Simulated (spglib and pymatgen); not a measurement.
Ho(MnAl₂)₄: tetragonal, a = 8.8044 Å, b = 8.8044 Å, c = 5.2007 Å, α = 90.00°, β = 90.00°, γ = 90.00°.

Question: Give the spacings of the planes (-2 3 0) and (-2 -1 3) and the angle between them.

Answer: d(-2 3 0) = 2.442 Å, d(-2 -1 3) = 1.587 Å, angle between normals 87.1°; both lie in the zone [968].

Question: Compute d for (-1 -1 2) and (023) and their interplanar angle.

Answer: d(-1 -1 2) = 2.399 Å, d(023) = 1.613 Å, angle between normals 40.6°; both lie in the zone [-7 3 -2].

Question: Give the spacings of the planes (212) and (-2 0 3) and the angle between them.

Answer: d(212) = 2.170 Å, d(-2 0 3) = 1.613 Å, angle between normals 53.4°; both lie in the zone [3 -10 2].

The structure is the DFT-relaxed one (GGA, GGA+U or r2SCAN) of Materials Project entry mp-1103844. (spglib and pymatgen; tolerance 0.01 Å.)
